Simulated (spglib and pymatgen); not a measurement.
Space group C2/c (No. 15); a = 11.1109 Å, b = 7.6599 Å, c = 8.8009 Å, α = γ = 90.00°, β = 110.96°

```json
[
 {"atom": "Ba", "site": "4e", "symmetry": "2", "x": "0.0000", "y": "0.4043", "z": "0.2500"},
 {"atom": "H", "site": "8f", "symmetry": "1", "x": "0.0736", "y": "0.2130", "z": "0.6133"},
 {"atom": "H", "site": "8f", "symmetry": "1", "x": "0.4236", "y": "0.2961", "z": "0.0519"},
 {"atom": "I", "site": "8f", "symmetry": "1", "x": "0.2082", "y": "0.0180", "z": "0.3508"},
 {"atom": "O", "site": "8f", "symmetry": "1", "x": "0.4956", "y": "0.2179", "z": "0.0552"}
]
```

Task: Do the factor-group analysis of the Γ-point phonons.

Result: Point group 2/m, 18 atoms in the primitive cell, 54 modes. Γ = 13Ag + 14Bg + 13Au + 14Bu. Acoustic: Au + 2Bu. IR active: 12Au + 12Bu. Raman active: 13Ag + 14Bg. Silent: none. (Labels as in phonopy's character tables, standard setting.)

The structure is the DFT-relaxed one (GGA, GGA+U or r2SCAN) of Materials Project entry mp-24090. By spglib and pymatgen, symprec 0.01 Å.
